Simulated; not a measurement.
# What went wrong? 1/2<110> screw dislocation dipole in Si (shuffle set) (120 atoms)

Program: an electronic-structure code. The cell: 120 Si.

File input.yaml:

```yaml
crystal:
  lattice:
    - [33.25795, 0.0, 0.0]
    - [0.0, 18.91127, 0.0]
    - [0.0, -0.38992, 3.82045]
  atoms:
    - { symbol: Si, position: [0.8997, 0.0002, 0.7004] }
    - { symbol: Si, position: [0.89987, 0.12545, 0.7363] }
    - { symbol: Si, position: [0.96659, 0.16705, 0.728] }
    - { symbol: Si, position: [0.96681, 0.29199, 0.74314] }
    - { symbol: Si, position: [0.79996, 0.99975, 0.19474] }
    - { symbol: Si, position: [0.80004, 0.12525, 0.25749] }
    - { symbol: Si, position: [0.8666, 0.16772, 0.25778] }
    - { symbol: Si, position: [0.86677, 0.29311, 0.30411] }
    - { symbol: Si, position: [0.93346, 0.33442, 0.26298] }
    - { symbol: Si, position: [0.93395, 0.45927, 0.25174] }
    - { symbol: Si, position: [0.70013, 0.99955, 0.67335] }
    - { symbol: Si, position: [0.7003, 0.1248, 0.76271] }
    - { symbol: Si, position: [0.7668, 0.16765, 0.78122] }
    - { symbol: Si, position: [0.7669, 0.29315, 0.86466] }
    - { symbol: Si, position: [0.83334, 0.33553, 0.83062] }
    - { symbol: Si, position: [0.83448, 0.46139, 0.88761] }
    - { symbol: Si, position: [0.90029, 0.50189, 0.76912] }
    - { symbol: Si, position: [0.90111, 0.62215, 0.6185] }
    [... 96 atom lines left out ...]
    - { symbol: Si, position: [0.06648, 0.66725, 0.16909] }
    - { symbol: Si, position: [0.06646, 0.79173, 0.14907] }
    - { symbol: Si, position: [0.13319, 0.83301, 0.13475] }
    - { symbol: Si, position: [0.13341, 0.95795, 0.14989] }
    - { symbol: Si, position: [0.03304, 0.83374, 0.66489] }
    - { symbol: Si, position: [0.03321, 0.9585, 0.67256] }
kpoints:
  mp_grid: { grid: [1, 1, 4] }
hamiltonian:
  xc: pbe
scf:
  occupations: { method: gaussian, width: 0.025 }
  eigensolver: { kind: { support_functions: { accuracy: medium, radius: 3.45 } } }
  max_iter: 150
output:
  forces: true
  eigenvalues: true
```

On the command line:

```sh
$ dft run input.yaml --threads 4 --pin off --max-ram 8192MiB --backend cpu --events-out ev --progress --plain --runs-dir out
```

The log of the run:

```text
Warning: scf.eigensolver.kind.support_functions: disabling space-group detection — the functions' gradient is summed over unrotated k-points, so no spatial operation reduces the k-mesh or symmetrises the density; time reversal is kept, so that k and −k are solved as one point where they differ and the mesh holds both, and exact exchange and, on two spinor components, a DFT+U term hold to it where the run has them: [...]
settings of this run that can trade accuracy for cost: scf.eigensolver.kind.support_functions [...]
Engine: dft, aarch64-unknown-linux-gnu
Pseudopotentials: kind: paw
Pseudopotential: Si, paw, valence charge 4, recommended cutoff 420 eV (normal), Si.paw
[... 5 lines on functional and potentials left out ...]
Error: SCF: the radius of support functions is under 3.86 Å, the least for these sites at the functions' level (scf.eigensolver.kind.support_functions.accuracy). Use scf.eigensolver.kind: auto, or type scf.eigensolver.kind.support_functions.radius at least as long, [...]
```

Elapsed: 0.58 s, on 4 threads of Arm Neoverse V1, shared host; peak memory 0.25 GiB.

Q: Name the fault and the fix.

A radius under the least that the level allows: support_functions.accuracy = "medium" and support_functions.radius = 3.45.

The fix is to use a longer radius.

The run ended with an error.

[Logs are printed without paths, hosts, clocks, repeated set-up lines and the standing remarks that a program may print on its own settings, such as how far it seeks lower states.]

[Hosts, paths, dates, database ids (printed as entryN), source tags and the programs' standing remarks are cut or masked in the printed files.]
